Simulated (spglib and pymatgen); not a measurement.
This cell was written in a non-standard basis with a shifted origin.

```cif
data_Mn4O20Pb4V4
_chemical_formula_sum 'Mn4 O20 Pb4 V4'
_space_group_name_H-M_alt 'P 1'
_space_group_IT_number 1
_cell_length_a 7.82515
_cell_length_b 13.64717
_cell_length_c 6.06749
_cell_angle_alpha 116.398
_cell_angle_beta 90.000
_cell_angle_gamma 55.013
loop_
_space_group_symop_operation_xyz
  'x, y, z'
loop_
_atom_site_label
_atom_site_type_symbol
_atom_site_fract_x
_atom_site_fract_y
_atom_site_fract_z
_atom_site_occupancy
Mn1 Mn 0.19596 0.00175 0.28552 1
Mn2 Mn 0.19596 0.50175 0.28552 1
Mn3 Mn 0.19596 0.50175 0.78552 1
Mn4 Mn 0.19596 0.00175 0.78552 1
O1 O 0.86716 0.69700 0.48643 1
O2 O 0.93617 0.08550 0.61927 1
O3 O 0.57386 0.09656 0.63033 1
O4 O 0.52476 0.30650 0.59593 1
O5 O 0.38726 0.93145 0.46522 1
O6 O 0.52476 0.30650 0.08461 1
O7 O 0.24666 0.57205 0.10582 1
O8 O 0.25766 0.80650 0.59593 1
O9 O 0.13426 0.19700 0.48643 1
O10 O 0.81806 0.90694 0.94071 1
O11 O 0.28825 0.58550 0.61927 1
O12 O 0.13426 0.19700 0.97511 1
O13 O 0.10367 0.41800 0.95177 1
O14 O 0.00466 0.07205 0.10582 1
O15 O 0.45575 0.91800 0.95177 1
O16 O 0.25766 0.80650 0.08461 1
O17 O 0.62844 0.59656 0.63033 1
O18 O 0.76348 0.40694 0.94071 1
O19 O 0.14526 0.43145 0.46522 1
O20 O 0.86716 0.69700 0.97511 1
Pb1 Pb 0.97611 0.82849 0.36226 1
Pb2 Pb 0.41581 0.17501 0.20878 1
Pb3 Pb 0.76233 0.32849 0.36226 1
Pb4 Pb 0.62959 0.67501 0.20878 1
V1 V 0.75038 0.80125 0.83502 1
V2 V 0.64154 0.20225 0.73602 1
V3 V 0.34938 0.70225 0.73602 1
V4 V 0.04254 0.30125 0.83502 1
```

### Question
Determine the space group and list the independent atoms.

### Answer
Orthorhombic, point group mmm, Pearson symbol oP32; the primitive cell holds 32 atoms. Sites, in one of the equivalent choices of origin:

Space group Pnma (No. 62); a = 7.8251 Å, b = 6.0675 Å, c = 9.3914 Å, α = β = γ = 90.00°

```json
[
 {"atom": "Mn", "site": "4b", "symmetry": "-1", "x": "0.0000", "y": "0.0000", "z": "0.5000"},
 {"atom": "V", "site": "4c", "symmetry": ".m.", "x": "0.3539", "y": "0.2500", "z": "0.2995"},
 {"atom": "Pb", "site": "4c", "symmetry": ".m.", "x": "0.1069", "y": "0.7500", "z": "0.1733"},
 {"atom": "O", "site": "4c", "symmetry": ".m.", "x": "0.1760", "y": "0.2500", "z": "0.4163"},
 {"atom": "O", "site": "4c", "symmetry": ".m.", "x": "0.0273", "y": "0.2500", "z": "0.0948"},
 {"atom": "O", "site": "8d", "symmetry": "1", "x": "0.3664", "y": "0.0057", "z": "0.1953"},
 {"atom": "O", "site": "4c", "symmetry": ".m.", "x": "0.1210", "y": "0.7500", "z": "0.4297"}
]
```

The structure is the DFT-relaxed one (GGA, GGA+U or r2SCAN) of Materials Project entry mp-818571. Worked out with spglib and pymatgen to 0.01 Å.
